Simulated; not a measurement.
# Random alloy of the wurtzite AlN-BN line, x = 0.2222 (72 atoms): relaxation and levels of theory

Which bonds does the relaxation leave, and how do the Kohn-Sham gap, forces and pressure change with k-mesh and functional?

Calculated with an electronic-structure code: Kohn-Sham DFT, PBE, PAW (set soft_2), plane waves; cutoff 420 eV, k-mesh 2×2×2, fermi-dirac smearing of 0.025 eV.

**The cell**

The cell holds 72 atoms: 28 Al, 36 N and 8 B. Its edges and angles: a = 9.010 Å, b = 9.010 Å, c = 9.689 Å, α = 90.0°, β = 90.0°, γ = 120.0°. It derives from AlN (wurtzite AlN-BN) and BN, repeated 3×3×2. Wurtzite AlN-BN: 72 atoms, 8 of 36 Al sites given to B at random, cell and internal coordinates interpolated linearly between the end members (Vegard's rule); not relaxed, displaced by a Gaussian of 0.02 Å. Lattice constants are starting values near those of PBE.

Cell and atoms were relaxed with PBE. The walk converged after 15 steps by the program's count, with a largest force component of 0.00639 eV/Å; it began at an r.m.s. force component of 1.4 eV/Å. The edges went from 9.010, 9.010, 9.689 to 9.120, 9.013, 9.691 Å, and the volume from 9.462 to 9.635 Å³ an atom (+1.8 %).

The input of the reference single point:

```yaml
crystal:
  lattice:
    - [9.11919, 0.07756, -0.07793]
    - [-4.49243, 7.8131, -0.01158]
    - [-0.08381, -0.06277, 9.69064]
  atoms:
    - { symbol: Al, position: [0.98705, 0.99641, 0.00325] }
    - { symbol: "N", position: [0.11438, 0.22234, 0.06147] }
    - { symbol: Al, position: [0.10905, 0.21575, 0.25664] }
    - { symbol: "N", position: [0.00581, 0.98568, 0.30972] }
    [... 66 atom lines left out ...]
    - { symbol: B, position: [0.7767, 0.88207, 0.75104] }
    - { symbol: "N", position: [0.67849, 0.69304, 0.80585] }
kpoints:
  mp_grid: { grid: [2, 2, 2] }
hamiltonian:
  xc: pbe
scf:
  occupations: { method: fermi_dirac, width: 0.025 }
output:
  forces: true
  stress: true
  populations: true
  dos:
    method: { smearing: { sigma: 0.08 } }
    de: 0.05
    projected: { site_lists: { Al: [Al], B: [B], "N": ["N"] } }
  eigenvalues: true
  write_density: true
  write_potential: true
  volumetric_format: npy
```

**Bonds after relaxation**

Bonds by pair of elements; cutoffs follow the first minimum of g(r), held within bounds set by covalent radii, and pairs that aren't listed don't count as bonded:

```tsv
pair A-B	cutoff (Å)	bonds	mean length (Å)	spread (Å)	shortest (Å)	B about A	A about B
N-Al	2.33	112	1.89	0.036	1.82	3.11	4
N-B	1.89	30	1.63	0.074	1.51	0.833	3.75
```

How many atoms have how many bonded neighbours:

```tsv
element	mean	3	4
Al	4	0	28
B	3.75	2	6
N	3.94	2	34
```

**Levels of theory**

Single points at the relaxed geometry:

| functional | k-mesh | Kohn-Sham gap (eV) | pressure (GPa) | r.m.s. force component (eV/Å) | SCF cycles | time |
| --- | --- | --- | --- | --- | --- | --- |
| PBE | 2×2×2 | 3.450 | 0.00 | 0.002 | 8 | 40 s |
| PBE | 3×3×3 | 3.456 | 0.00 | 0.002 | 8 | 2.1 min |
| PBE | 1×1×1 | 3.390 | 0.09 | 0.072 | 8 | 4.8 s |
| HSE06 | 1×1×1 | 4.710 | -5.68 | 0.094 | 15 | 64 s |
| r2SCAN | 2×2×2 | 4.008 | -4.62 | 0.079 | 8 | 72 s |
| PBEsol | 2×2×2 | 3.392 | -3.72 | 0.021 | 8 | 39 s |

The gap is that between the highest filled and lowest empty Kohn-Sham level on the run's k-points. Cutoffs: 420 eV for PBE, HSE06 and PBEsol; 500 eV for r2SCAN. Times come from shared hosts and are rough.

**Findings**

The Kohn-Sham gap is 3.45 eV with PBE on the 2×2×2 mesh and 3.46 eV on 3×3×3. On the 1×1×1 mesh HSE06 changes the gap by +1.32 eV against PBE. Carrying that shift over to the 3×3×3 mesh gives 3.46 + 1.32 = 4.77 eV, an estimate that takes the shift to be alike at all k-points. On the reference's mesh the gap changes with r2SCAN by +0.56 eV and PBEsol by -0.06 eV. Against the reference the pressure changes with r2SCAN by -4.6 GPa and PBEsol by -3.7 GPa; a negative change means a smaller volume than PBE would take. The denser mesh moves the energy by -0.3 meV/atom and the pressure by +0.01 GPa.

Limits: All single points share the geometry relaxed with PBE. One random arrangement of the atoms on their sites. In some runs the program notes that the exchange threshold is loose for the stress and the SCF threshold is loose for the stress.

Wall times in the study that this comes from, which may hold more runs than are used here (Al7B2N9, 72 atoms), all on 4 threads of Arm Neoverse V2, shared host:

| run | level | k-mesh | cutoff | wall time |
| --- | --- | --- | --- | --- |
| SCF | PBE | 2×2×2 | 420 eV | 18 s |
| cell relaxation | PBE | 2×2×2 | 420 eV | 5.8 min |
| SCF and DOS | PBE | 2×2×2 | 420 eV | 40 s |
| SCF and DOS | PBE | 3×3×3 | 420 eV | 2.1 min |
| SCF and DOS | PBE | 1×1×1 | 420 eV | 4.8 s |
| SCF and DOS | HSE06 | 1×1×1 | 420 eV | 64 s |
| SCF and DOS | r2SCAN | 2×2×2 | 500 eV | 72 s |
| SCF and DOS | PBEsol | 2×2×2 | 420 eV | 39 s |

[Logs are printed without paths, hosts, clocks, repeated set-up lines and the standing remarks that a program may print on its own settings, such as how far it seeks lower states.]

[Hosts, paths, dates, database ids (printed as entryN), source tags and the programs' standing remarks are cut or masked in the printed files.]
